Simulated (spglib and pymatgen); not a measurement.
An unreduced description of a crystal follows.

```xyz
8
Lattice="4.7573 2.8490 0.2481 -7.2859 6.5502 2.3969 -4.2482 6.6688 4.8796" Properties=species:S:1:pos:R:3 pbc="T T T"
Bi    -5.0246    13.4762     6.5975
Bi    -3.0753    10.4163     4.3585
Br    -6.4286    10.5218     5.3540
O     -1.0458     9.6739     5.0133
O     -3.4245     8.2494     4.8892
O     -2.1468     6.2439     3.4217
O      0.2318     7.6684     3.5458
Tb    -4.3045     7.1874     2.9142
```

Q: What is the symmetry of this crystal? Give space group, standard cell and sites.

A: Tetragonal, point group 4/mmm, Pearson symbol tP8; the primitive cell holds 8 atoms. Sites, in one of the equivalent choices of origin:

Space group P4/mmm (No. 123); a = 3.925 Å, b = 3.925 Å, c = 9.291 Å, α = 90.00°, β = 90.00°, γ = 90.00°

```
atom  site  symmetry       x       y       z
----  ----  --------  ------  ------  ------
Tb      1a     4/mmm  0.0000  0.0000  0.0000
Bi      2h       4mm  0.5000  0.5000  0.2706
Br      1b     4/mmm  0.0000  0.0000  0.5000
O       4i      2mm.  0.0000  0.5000  0.1504
```

The structure is the DFT-relaxed one (GGA, GGA+U or r2SCAN) of Materials Project entry mp-549475. By spglib and pymatgen, symprec 0.01 Å.
